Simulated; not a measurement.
## Worked energetics: Si(100)-2x1:F with one vacancy

System: Si(100)-2x1:F with one vacancy, 5 layers in a 7.7 x 15.3 Å surface cell, sampled on 2x1x1. All values below come from PBE-D3(BJ) (plane waves to 420 eV, PAW). The slab states are spin-polarised. Energies are electronic; tops by NEB or saddle search, between relaxed ends that need not be the lowest states, on an unconverged cell and mesh. The saddle order is not shown.

Elementary step: F moves into the neighbouring vacancy of the F layer (interdimer, along the row).

Total energies of the cell in eV (only differences have meaning):

```tsv
state	energy (eV)
start	-31355.253
top of the barrier	-31353.189
end	-31355.253
```

### Question
Work out the barrier, the reaction energy, the back barrier, the rate at 673 K and the temperature at which it reaches one per second, for an assumed prefactor of 1e13 per second.

### Answer
Barrier = -31353.189 - (-31355.253) = 2.06 eV. Reaction energy = -31355.253 - (-31355.253) = 0.00 eV. Back barrier = -31353.189 - (-31355.253) = 2.06 eV.
With an assumed prefactor of 1e13 per second, the rate at 673 K (kT = 0.0580 eV) is 1e13 x exp(-2.06 / 0.0580) = about 10^-2.4 per second, and it reaches one per second at T = 2.06 / (8.617e-5 x ln 1e13) = about 800 K.

The cell's magnetic moment is 1.0 μB at the start and 1.0 μB at the end.
